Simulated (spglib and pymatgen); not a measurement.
Space group I-43m (No. 217); a = 8.710 Å, b = 8.710 Å, c = 8.710 Å, α = 90.00°, β = 90.00°, γ = 90.00°

```
atom  site  symmetry       x       y       z
----  ----  --------  ------  ------  ------
Yb      2a      -43m  0.0000  0.0000  0.0000
Mn      8c       .3m  0.1870  0.1870  0.1870
Mn     24g       ..m  0.1428  0.1428  0.4645
Mn     24g       ..m  0.0894  0.0894  0.7120
```

**Question.** Which lines does a powder of this crystal give with Co Kα radiation (λ = 1.79026 Å)?

**Answer.** Simulated powder pattern, Co Kα, λ = 1.79026 Å (kinematic, ideal powder, no thermal factors, no anomalous dispersion; the 30 strongest lines at most, above 1 %, up to 2θ = 90°):

| 2θ (°) | I/Imax (%) | hkl |
|---|---|---|
| 16.71 | 6.0 | (110) |
| 23.72 | 2.3 | (200) |
| 29.16 | 5.4 | (211) |
| 37.93 | 6.2 | (310) |
| 45.23 | 8.8 | (321) |
| 48.54 | 1.6 | (400) |
| 51.70 | 100 | (411)+(330) |
| 54.72 | 1.4 | (420) |
| 57.63 | 19 | (332) |
| 60.46 | 12 | (422) |
| 63.20 | 6.2 | (431)+(510) |
| 68.51 | 3.5 | (521) |
| 76.14 | 2.5 | (442)+(600) |
| 78.62 | 4.2 | (532)+(611) |
| 81.08 | 1.5 | (620) |
| 83.52 | 1.2 | (541) |
| 85.95 | 3.5 | (622) |

The structure is the DFT-relaxed one (GGA, GGA+U or r2SCAN) of Materials Project entry mp-1194487. (spglib and pymatgen; tolerance 0.01 Å.)
